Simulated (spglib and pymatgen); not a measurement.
## Sr2Co(BrO)2 in I4/mmm

```cif
data_Br4Co2O4Sr4
_chemical_formula_sum 'Sr4 Co2 Br4 O4'
_space_group_name_H-M_alt 'I4/mmm'
_space_group_IT_number 139
_space_group_name_Hall '-I 4 2'
_cell_length_a 4.10258
_cell_length_b 4.10258
_cell_length_c 17.35916
_cell_angle_alpha 90.000
_cell_angle_beta 90.000
_cell_angle_gamma 90.000
loop_
_atom_site_label
_atom_site_type_symbol
_atom_site_symmetry_multiplicity
_atom_site_Wyckoff_symbol
_atom_site_fract_x
_atom_site_fract_y
_atom_site_fract_z
_atom_site_occupancy
Sr1 Sr 4 e 0.00000 0.00000 0.40524 1
Co1 Co 2 a 0.00000 0.00000 0.00000 1
Br1 Br 4 e 0.00000 0.00000 0.17256 1
O1 O 4 c 0.00000 0.50000 0.00000 1
```

Question: Decompose the zone-centre vibrations into irreducible representations and say which are IR or Raman active.

Answer: Point group 4/mmm, 7 atoms in the primitive cell, 21 modes. Γ = 2A1g + 2Eg + 4A2u + B2u + 5Eu. Acoustic: A2u + Eu. IR active: 3A2u + 4Eu. Raman active: 2A1g + 2Eg. Silent: B2u. (Labels as in phonopy's character tables, standard setting.)

The structure is the DFT-relaxed one (GGA, GGA+U or r2SCAN) of Materials Project entry mp-23114. (spglib and pymatgen; tolerance 0.01 Å.)
